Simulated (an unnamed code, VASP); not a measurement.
# HfGeO3 in two plane-wave programs

Wanted: the spread between two codes on one cell, functional and k mesh. The cell is generated by rule, not measured, and may not be a known phase. The two relaxations start from unlike cells of this crystal (the structure described is the unnamed code's start), so only their ends are compared.

Method: plane waves, with VASP 6.6.1 beside it; PBEsol, in the unnamed code.

The structure was built from a prototype and need not be the compound's stable phase.

### Step 1. Set-up

The structure is tetragonal, space group P4/mbm (No. 127). The conventional cell has a = 5.749 Å, b = 5.749 Å, c = 4.065 Å, α = 90.00°, β = 90.00°, γ = 90.00°. Nearest to Hf lie 6 O at 2.03 to 2.12 Å. Ge has 4 O at 2.49 Å nearest. Nearest to O lie 2 Hf at 2.03 Å. Nearest to O lie 2 Hf at 2.12 Å. Farther neighbours and most contacts between anions are not listed.

Coordinates:

```cif
data_structure
_symmetry_space_group_name_H-M 'P4/mbm'
_symmetry_Int_Tables_number 127
_cell_length_a 5.7492
_cell_length_b 5.7492
_cell_length_c 4.0653
_cell_angle_alpha 90.000
_cell_angle_beta 90.000
_cell_angle_gamma 90.000
_cell_volume 134.37
loop_
_atom_site_label
_atom_site_type_symbol
_atom_site_symmetry_multiplicity
_atom_site_Wyckoff_symbol
_atom_site_fract_x
_atom_site_fract_y
_atom_site_fract_z
_atom_site_occupancy
Hf1 Hf 2 b 0.00000 0.00000 0.50000 1
Ge1 Ge 2 d 0.50000 0.00000 0.00000 1
O1 O 2 a 0.00000 0.00000 0.00000 1
O2 O 4 h 0.82380 0.67620 0.50000 1
```

### Step 2. VASP: relaxation of cell and atoms, PBEsol

The relaxed volume is the usual yardstick between codes: in a stiff, nearly cubic crystal its relative difference is about their pressure difference at one cell divided by the bulk modulus.

Lines of VASP's logs that name or quote its potential files are left out.

INCAR reads:

```
SYSTEM = HfGeO3
PREC = Accurate
ENCUT = 600
EDIFF = 1E-07
NELM = 120
ISMEAR = 0
SIGMA = 0.01
LREAL = .FALSE.
ALGO = Normal
GGA = PS
NBANDS = 52
LASPH = .TRUE.
LORBIT = 11
LWAVE = .FALSE.
LCHARG = .FALSE.
ISIF = 3
IBRION = 2
NSW = 80
EDIFFG = -0.005
GGA_COMPAT = .FALSE.
NELMIN = 4
EFERMI = MIDGAP
KPAR = 2
```

POSCAR reads:

```
HfGeO3
1.0
   -4.0606871043      0.0000000000      0.0000000000
    0.0000000000     -3.9361894560     -3.9361894560
    0.0000000000     -3.9361894560      3.9361894560
Hf Ge O
2 2 6
Direct
    0.5000000000      0.0000000000      0.5000000000
    0.5000000000      0.5000000000      0.0000000000
    0.0000000000      0.5000000000      0.5000000000
    0.0000000000      0.0000000000      0.0000000000
    0.0000000000      0.0000000000      0.5000000000
    0.0000000000      0.5000000000      0.0000000000
    0.5000000000      0.8291025688      0.1708974312
    0.5000000000      0.1708974312      0.8291025688
    0.5000000000      0.6708974312      0.6708974312
    0.5000000000      0.3291025688      0.3291025688
```

KPOINTS reads:

```
Automatic mesh
0
Gamma
6 4 4
0 0 0
```

Potentials, in the order of the species: Hf_pv, Ge_d and O (PBE family, release 64).

The run is started by

```
> mpirun -np 2 vasp_std
```

Numbers of over 12 decimals in the logs are rounded to 6 here.

What it wrote:

```text
[banner, memory and clock lines left out]
running    2 mpi-ranks, on    1 nodes
 distrk:  each k-point on    1 cores,    2 groups
 distr:  one band on    1 cores,    1 groups

 POSCAR found type information on POSCAR HfGeO
 POSCAR found :  3 types and      10 ions
|                                                                             |
|               ----> ADVICE to this user running VASP <----                  |
|                                                                             |
|     You enforced a specific xc type in the INCAR file but a different       |
|     [... a line on the potential file left out ...]
|     I HOPE YOU KNOW WHAT YOU ARE DOING!                                     |
|                                                                             |

 LDA part: xc-table for (Slater+PW92), standard interpolation
 POSCAR, INCAR and KPOINTS ok, starting setup
 FFT: planning ... GRIDC
 FFT: planning ... GRID_SOFT
 FFT: planning ... GRID
 WAVECAR not read
 entering main loop
       N       E                     dE             d eps       ncg     rms          rms(c)
DAV:   1     0.103870635853E+04    0.10387E+04   -0.45435E+04  3484   0.355E+03
DAV:   2     0.112350399653E+03   -0.92636E+03   -0.87586E+03  2708   0.997E+02
DAV:   3    -0.832384138372E+02   -0.19559E+03   -0.18888E+03  2808   0.236E+02
DAV:   4    -0.986676870823E+02   -0.15429E+02   -0.15259E+02  2960   0.761E+01
DAV:   5    -0.992393748131E+02   -0.57169E+00   -0.56986E+00  3136   0.142E+01    0.958E+01
DAV:   6    -0.859465460362E+02    0.13293E+02   -0.65114E+01  3368   0.427E+01    0.754E+01
DAV:   7    -0.857239795613E+02    0.22257E+00   -0.69911E+00  2904   0.119E+01    0.387E+01
DAV:   8    -0.856488872297E+02    0.75092E-01   -0.49297E-01  3104   0.462E+00    0.777E+00
DAV:   9    -0.856245769183E+02    0.24310E-01   -0.16458E-01  2824   0.185E+00    0.251E+00
DAV:  10    -0.856224889236E+02    0.20880E-02   -0.11851E-02  3184   0.848E-01    0.991E-01
DAV:  11    -0.856225391815E+02   -0.50258E-04   -0.31418E-03  3192   0.274E-01    0.169E-01
DAV:  12    -0.856225106052E+02    0.28576E-04   -0.21661E-04  3020   0.965E-02    0.190E-01
DAV:  13    -0.856224993796E+02    0.11226E-04   -0.16117E-04  3368   0.843E-02    0.111E-01
DAV:  14    -0.856224979485E+02    0.14311E-05   -0.21340E-05  3304   0.287E-02    0.402E-02
DAV:  15    -0.856224983558E+02   -0.40724E-06   -0.26594E-06  3408   0.120E-02    0.275E-03
DAV:  16    -0.856224983177E+02    0.38086E-07   -0.11306E-07  1648   0.217E-03
   1 F= -.85622498E+02 E0= -.85622498E+02  d E =-.856225E+02
[...]
2 F= -.85622507E+02 E0= -.85622507E+02  d E =-.825982E-05
[...]
3 F= -.85622508E+02 E0= -.85622508E+02  d E =-.100929E-04
[...]
4 F= -.85622508E+02 E0= -.85622508E+02  d E =-.100522E-04
[...]
5 F= -.85622508E+02 E0= -.85622508E+02  d E =-.101389E-04
 curvature:  -0.09 expect dE=-0.893E-06 dE for cont linesearch -0.200E-08
 trial: gam= 0.35201 g(F)=  0.533E-05 g(S)=  0.454E-05 ort =-0.819E-06 (trialstep = 0.952E+00)
 search vector abs. value=  0.131E-04
 bond charge predicted
       N       E                     dE             d eps       ncg     rms          rms(c)
DAV:   1    -0.856225226587E+02   -0.14156E-04   -0.24611E-03  2708   0.244E-01    0.498E-02
DAV:   2    -0.856225183761E+02    0.42827E-05   -0.46994E-05  2832   0.438E-02    0.273E-02
DAV:   3    -0.856225149673E+02    0.34087E-05   -0.50091E-06  3380   0.148E-02    0.568E-03
DAV:   4    -0.856225147935E+02    0.17385E-06   -0.10533E-06  3164   0.531E-03    0.204E-03
DAV:   5    -0.856225147884E+02    0.51041E-08   -0.93992E-08  1480   0.212E-03
   6 F= -.85622515E+02 E0= -.85622515E+02  d E =-.633178E-05
 trial-energy change:   -0.000006  1 .order   -0.000006   -0.000009   -0.000003
 step:   1.4214(harm=  1.4214)  dis= 0.00045  next Energy=   -85.622515 (dE=-0.681E-05)
 reached required accuracy - stopping structural energy minimisation
```

OUTCAR, selected parts (step 2):

```text
ion  position               nearest neighbor table
   1  0.500  0.000  0.500-   5 2.03   5 2.03   8 2.06   9 2.06  10 2.06   7 2.06
   2  0.500  0.500  0.000-   6 2.03   6 2.03   8 2.06   9 2.06  10 2.06   7 2.06
   3  0.000  0.500  0.500-   9 2.44  10 2.44   9 2.44  10 2.44
   4  0.000  0.000  0.000-   7 2.44   8 2.44   7 2.44   8 2.44
   5  0.000  0.000  0.500-   1 2.03   1 2.03
   6  0.000  0.500  0.000-   2 2.03   2 2.03
   7  0.500  0.829  0.171-   1 2.06   2 2.06   4 2.44   4 2.44
   8  0.500  0.171  0.829-   1 2.06   2 2.06   4 2.44   4 2.44
   9  0.500  0.671  0.671-   1 2.06   2 2.06   3 2.44   3 2.44
  10  0.500  0.329  0.329-   1 2.06   2 2.06   3 2.44   3 2.44

  LATTYP: Found a simple tetragonal cell.
 ALAT       =     5.5666125127
 C/A-ratio  =     0.7294718458

 Subroutine GETGRP returns: Found 16 space group operations
 (whereof  8 operations were pure point group operations)

The static configuration has the point symmetry D_2h.
 The point group associated with its full space group is D_4h.

 Found     24 irreducible k-points:

   k-points           NKPTS =     24   k-points in BZ     NKDIM =     24   number of bands    NBANDS=     52

   dimension x,y,z NGX =    32 NGY =   48 NGZ =   48
   dimension x,y,z NGXF=    64 NGYF=   96 NGZF=   96

   ENCUT  =  600.0 eV  44.10 Ry    6.64 a.u.   8.11 11.12 11.12*2*pi/ulx,y,z

   NELECT =      84.0000    total number of electrons

 k-points in reciprocal lattice and weights: Automatic mesh
   0.00000000  0.00000000  0.00000000       0.010
   0.16666667  0.00000000  0.00000000       0.021
   0.33333333  0.00000000  0.00000000       0.021
   0.50000000  0.00000000  0.00000000       0.010
   0.00000000  0.25000000  0.00000000       0.042
   0.16666667  0.25000000  0.00000000       0.083
   0.33333333  0.25000000  0.00000000       0.083
   0.50000000  0.25000000  0.00000000       0.042
   0.00000000  0.50000000  0.00000000       0.021
[...]
0.33333333  0.50000000  0.50000000       0.021
   0.50000000  0.50000000  0.50000000       0.010

 average (electrostatic) potential at core
       1 -36.6784       2 -36.6784       3 -75.0637       4 -75.0637       5 -70.4486
       6 -70.4486       7 -70.1162       8 -70.1162       9 -70.1162      10 -70.1162

 E-fermi :   4.4878

 k-point     1 :       0.0000    0.0000    0.0000
  band No.  band energies     occupation
    ...
     38       2.2322      2.00000
     39       2.2587      2.00000
     40       2.4033      2.00000
     41       2.9402      2.00000
     42       2.9402      2.00000
     43       7.2353      0.00000
     44       7.2353      0.00000
     45       7.3214      0.00000
     46       7.3214      0.00000
     47       8.1727      0.00000
    ...

 k-point     2 :       0.1667    0.0000    0.0000
  band No.  band energies     occupation
    ...
     38       2.0419      2.00000
     39       2.2607      2.00000
     40       2.5809      2.00000
     41       2.9615      2.00000
     42       2.9615      2.00000
     43       7.3258      0.00000
     44       7.3258      0.00000
     45       7.7671      0.00000
     46       7.7671      0.00000
     47       8.2058      0.00000
    ...

 k-point     3 :       0.3333    0.0000    0.0000
  band No.  band energies     occupation
    ...
     38       2.6591      2.00000
     39       2.8351      2.00000
     40       3.0099      2.00000
     41       3.0099      2.00000
     42       3.3026      2.00000
     43       7.3716      0.00000
     44       7.3716      0.00000
     45       8.1936      0.00000
     46       8.2742      0.00000
     47       8.5327      0.00000
    ...

  Total        0.0022715     -0.0090033     -0.0090033      0.0000000      0.0000000      0.0000000
  in kB        0.0289119     -0.1145946     -0.1145946      0.0000000      0.0000000      0.0000000
  external PRESSURE =      -0.0667591 kB  Pullay stress =       0.0000000 kB

  energy-cutoff  :      600.00
  volume of cell :      125.88
      direct lattice vectors                 reciprocal lattice vectors
    -4.060241472  0.000000000  0.000000000    -0.246290770  0.000000000  0.000000000
     0.000000000 -3.937149108 -3.937149108     0.000000000 -0.126995444 -0.126995444
     0.000000000 -3.937149108  3.937149108     0.000000000 -0.126995444  0.126995444

 POSITION                                       TOTAL-FORCE (eV/Angst)
 -----------------------------------------------------------------------------------
     -2.03012     -5.90572     -1.96857         0.000000     -0.000000     -0.000000
     -2.03012     -5.90572      1.96857         0.000000      0.000000     -0.000000
      0.00000     -3.93715      0.00000         0.000000     -0.000000      0.000000
      0.00000     -7.87430      0.00000         0.000000      0.000000      0.000000
      0.00000     -5.90572     -1.96857         0.000000     -0.000000      0.000000
      0.00000     -5.90572      1.96857         0.000000      0.000000      0.000000
     -2.03012     -3.93715     -2.59101         0.000000      0.000000      0.003439
     -2.03012     -3.93715      2.59101         0.000000      0.000000     -0.003439
     -2.03012     -5.28329      0.00000         0.000000     -0.003439      0.000000
     -2.03012     -2.59101      0.00000         0.000000      0.003439      0.000000
 -----------------------------------------------------------------------------------
    total drift:                               -0.000000     -0.000000      0.000000

  FREE ENERGIE OF THE ION-ELECTRON SYSTEM (eV)
  ---------------------------------------------------
  free  energy   TOTEN  =       -85.6225147884 eV

  energy  without entropy=      -85.6225147884  energy(sigma->0) =      -85.62251479

 reached required accuracy - stopping structural energy minimisation

 total charge
# of ion       s       p       d       tot
------------------------------------------
    1        0.352   6.784   1.578   8.714
    2        0.352   6.784   1.578   8.714
    3        1.427   0.443  10.026  11.896
    4        1.427   0.443  10.026  11.896
    5        1.566   3.453   0.000   5.019
    6        1.566   3.453   0.000   5.019
    7        1.563   3.459   0.000   5.022
    8        1.563   3.459   0.000   5.022
    9        1.563   3.459   0.000   5.022
   10        1.563   3.459   0.000   5.022
--------------------------------------------------
tot         12.939  35.196  23.208  71.344

[... 3 further parts left out ...]
```

(Part 1 of 2 ends here.)

[Lines on the potential files, build, host, timing and source positions are cut from VASP's logs without a mark.]

[Logs are printed without paths, hosts, clocks, repeated set-up lines and the standing remarks that a program may print on its own settings, such as how far it seeks lower states.]

[Hosts, paths, dates, database ids (printed as entryN), source tags and the programs' standing remarks are cut or masked in the printed files.]

[VASP runs that did not converge can be left out without a line of their own.]
